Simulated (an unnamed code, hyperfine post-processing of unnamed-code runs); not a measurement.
# A contact shift by hand: 13C in Na2FePCO7

A spin-polarised calculation (DFT, PBEsol+U, plane-wave PAW, default files (PAW set soft_2), collinear spin, scalar-relativistic; the unnamed code) with all Fe moments parallel (S = 2.5 each) puts a spin density ρ↑ − ρ↓ of -0.01722 e/Å³, counted along the moments, at one C nucleus (1 Fe through links of 91 to 94° (2)). Take g = 2, spin-only moments and Θ = 0 K (a pure Curie law); γ/2π of 13C is 10.7084 MHz/T.

**Task.** Find the contact field, the hyperfine constant and the contact shift at 298 K and 290 K, supposing that the crystal is a paramagnet with these local moments at both.

1. A spin density ρ_s carries a moment density μB ρ_s, and the contact field is B_c = (2μ₀/3) μB ρ_s. For 1 e/Å³ that is 7.769 T, so B_c = -0.1338 T.

2. With H = A S·I summed over the ions, A = γB_c/(2πS) = 10.7084 × −0.1338 / 2.5 = -0.573 MHz.

3. In a field B0 the paramagnet reaches only a fraction of saturation, M/M_sat = g μB (S + 1) B0 / [3 k_B (T − Θ)]. At 298 K this is 5.2595e-03 per tesla, or 1.24 % at 2.35 T.

4. The shift is that fraction of B_c over B0, so B0 drops out: δ = -0.1338 × 5.2595e-03 × 10⁶ = -704 ppm at 298 K.

5. At 290 K it scales by (298 − Θ)/(290 − Θ) = 1.028, to -723 ppm.

6. The sign says that the spin at the nucleus is opposite to the Fe moments, as where spin polarisation outweighs delocalisation. Over this level and the 2 others of the session's ladder with the same moment and an open gap (any hybrids aside), the field runs from -0.134 to -0.134 T. Orbital and pseudocontact parts are not included.

Wall times in the study that this comes from, which may hold more runs than are used here (unnamed code, Na2FePCO7, 24 atoms, cutoff 420 eV), all on 8 threads of Arm Neoverse N1, shared host:

| run | level | k-mesh | runs | wall time |
| --- | --- | --- | --- | --- |
| relaxation of atoms and fields at the nuclei | PBEsol+U, spin-polarised | 4×3×3 | 1 | 91 s |
| SCF and fields at the nuclei | PBEsol+U, spin-polarised | 4×4×3 | 3 | 58 to 84 s each |
| SCF and fields at the nuclei | PBEsol, spin-polarised | 4×4×3 | 1 | 56 s |
| SCF and fields at the nuclei (altered settings) | LDA+U, spin-polarised | 4×4×3 | 1 | 2.1 min |

[Hosts, paths, dates, database ids (printed as entryN), source tags and the programs' standing remarks are cut or masked in the printed files.]
